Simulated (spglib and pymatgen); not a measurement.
Yb(FeSi)2: tetragonal, a = 3.9793 Å, b = 3.9793 Å, c = 9.4855 Å, α = 90.00°, β = 90.00°, γ = 90.00°.

Problem. Give the spacings of the planes (-1 0 3) and (1 -1 1) and the angle between them.

Solution. d(-1 0 3) = 2.476 Å, d(1 -1 1) = 2.698 Å, angle between normals 101.5°; both lie in the zone [341].

Problem. Give the spacings of the planes (-1 3 2) and (-1 2 2) and the angle between them.

Solution. d(-1 3 2) = 1.216 Å, d(-1 2 2) = 1.666 Å, angle between normals 9.6°; both lie in the zone [201].

Problem. Give the spacings of the planes (2 0 -1) and (102) and the angle between them.

Solution. d(2 0 -1) = 1.947 Å, d(102) = 3.048 Å, angle between normals 51.8°; both lie in the zone [0 -1 0].

Structure: Materials Project mp-2866, relaxed with DFT. Analysis: spglib and pymatgen, 0.01 Å.
